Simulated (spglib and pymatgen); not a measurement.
## LaNi$_{4}$Rh in Cmmm

Space group Cmmm (No. 65); a = 4.881 Å, b = 9.048 Å, c = 3.982 Å, α = β = γ = 90.00°

```json
[
 {"atom": "La", "site": "2b", "symmetry": "mmm", "x": "0.0000", "y": "0.5000", "z": "0.0000"},
 {"atom": "Ni", "site": "4i", "symmetry": "m2m", "x": "0.0000", "y": "0.1808", "z": "0.0000"},
 {"atom": "Ni", "site": "4f", "symmetry": "..2/m", "x": "0.2500", "y": "0.2500", "z": "0.5000"},
 {"atom": "Rh", "site": "2d", "symmetry": "mmm", "x": "0.5000", "y": "0.5000", "z": "0.5000"}
]
```

All La atoms are moved by 0.15 Å along [001], the rest is kept.

Q: Give the symmetry of the changed crystal and its independent sites.

A: Orthorhombic, point group mm2 (order 4, from 8), Pearson symbol oS12. Sites in one of the equivalent settings:

Space group Cmm2 (No. 35); a = 4.8805 Å, b = 9.0480 Å, c = 3.9822 Å, α = 90.00°, β = 90.00°, γ = 90.00°

| atom | site | symmetry | x | y | z |
|---|---|---|---|---|---|
| La | 2b | mm2 | 0.0000 | 0.5000 | 0.0377 |
| Ni | 4e | m.. | 0.0000 | 0.1808 | 0.0000 |
| Ni | 4c | ..2 | 0.2500 | 0.2500 | 0.5000 |
| Rh | 2a | mm2 | 0.5000 | 0.5000 | 0.5000 |

Structure: Materials Project mp-1222858, relaxed with DFT. (spglib and pymatgen; tolerance 0.01 Å.)
